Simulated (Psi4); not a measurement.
Psi4 input (wB97X-D/6-311+G**):

```
memory 1500 MB

molecule {
0 1
Al   -0.00000000   -0.00000000   -0.68384703
F     0.00000000    0.00000000    0.98777904
symmetry c1
no_reorient
no_com
}

set {
  basis 6-311+G**
  reference rks
  scf_type pk
  dft_radial_points 99
  dft_spherical_points 590
  e_convergence 1e-8
  d_convergence 1e-7
  maxiter 150
}

e = energy('wb97x-d')
print_out(f'\nFINAL {e:.10f} DIPOLE {variable("CURRENT DIPOLE")[0]:.6f} {variable("CURRENT DIPOLE")[1]:.6f} {variable("CURRENT DIPOLE")[2]:.6f}\n')
```

**Question.** Predict the final energy.

**Answer.** -342.33093 Eh.
